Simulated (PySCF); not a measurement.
Mg(Me)(SH) (CH4MgS), SMILES [CH3][Mg][SH]. Atoms are numbered in the order given.

```xyz
7

Mg     0.3928    -0.3131    -0.0843
C      2.0134    -1.5763    -0.3635
H      1.7156    -2.6280    -0.3185
H      2.7810    -1.4218     0.4007
H      2.4860    -1.4117    -1.3366
S     -1.4170     1.0831     0.1862
H     -1.1051     1.3462     1.4678
```

The structure is a stationary point at PBE0-D3(BJ)/def2-TZVP. The values are those of a single conformer.

All values below come from PBE0/pcJ-1 in PySCF.

Isotropic couplings with Fermi-contact, spin-dipole and both spin-orbit terms, one fixed conformer, no vibrational averaging. Isotopes: 13C, 1H.

```tsv
pair	bonds apart	J (Hz)
C2–H3	1	[?]
C2–H4	1	[?]
C2–H5	1	[?]
H3–H4	2	-14.2
H3–H5	2	-14.1
H4–H5	2	-14.3
C2–H7	3	-0.9
H3–H7	4	[?]
H5–H7	4	[?]
```

Problem. Some entries are withheld; supply them. (Estimate from the structure and the level; the computed values follow.)

Solution. 
- C2–H3, J (Hz): 121.0
- C2–H4, J (Hz): 120.5
- C2–H5, J (Hz): 120.8
- H3–H7, J (Hz): -0.4
- H5–H7, J (Hz): -0.5
